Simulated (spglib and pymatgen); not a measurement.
VCo₃: a form to analyse

Space group P6₃/mmc (No. 194); a = b = 4.9242 Å, c = 12.0115 Å, α = β = 90.00°, γ = 120.00°

```tsv
atom	site	symmetry	x	y	z
V	2b	-6m2	0.0000	0.0000	0.2500
V	4f	3m.	0.3333	0.6667	0.0890
Co	6h	mm2	0.5047	0.0093	0.2500
Co	12k	.m.	0.3324	0.1662	0.0825
```

Q: Which reflections appear in the electron diffraction pattern down [210]?

A: one of each Friedel pair, out to 1.00 1/Å (kinematic intensities, thin crystal, no double diffraction; above 0.5 % of the strongest):

```
hkl      g (1/Å)  d (Å)  I (%)
-------  -------  -----  -----
006        0.500  2.002    100
2 -4 0     0.812  1.231     37
2 -4 6     0.954  1.049     25
2 -4 -6    0.954  1.049     25
0 0 12     0.999  1.001     22
```

Coordinates from mp-542614 of the Materials Project (computed, not measured). (spglib and pymatgen; tolerance 0.01 Å.)
